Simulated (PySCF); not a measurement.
Gas-phase reaction: 4 SiO₂ + SiH₄ = Si(OH)₄ + 4 SiO

Method: PySCF energies plus ideal-gas RRHO corrections (1 bar). † marks an energy on the PBE0/def2-TZVP geometry and frequencies; other levels use their own. MP2 and CCSD(T) freeze the core. 6-31G* has spherical d functions here. All species are closed-shell singlets. B3LYP is the form with VWN-RPA correlation. MP2 isn't extrapolated to the basis-set limit. CCSD(T) isn't extrapolated to the basis-set limit. Warning, large T1 diagnostic: SiO, SiO₂ (CCSD(T)/def2-TZVPP†).

| level | ΔH°(298 K), kJ |
|---|---|
| B3LYP/def2-TZVP† | ? |
| CCSD(T)/def2-TZVPP† | ? |
| HF/6-31G* | -776 |
| HF/def2-TZVP† | ? |
| MP2/def2-TZVPP† | -578 |
| PBE/def2-TZVP† | -523 |
| PBE0/def2-SVP† | ? |
| LDA/def2-TZVP† | -589 |
| ωB97M-V/def2-TZVP† | -672 |

Task: Complete the blanks.

Result: 
- B3LYP/def2-TZVP†, ΔH°(298 K), kJ: -594
- CCSD(T)/def2-TZVPP†, ΔH°(298 K), kJ: -645
- HF/def2-TZVP†, ΔH°(298 K), kJ: -743
- PBE0/def2-SVP†, ΔH°(298 K), kJ: -653
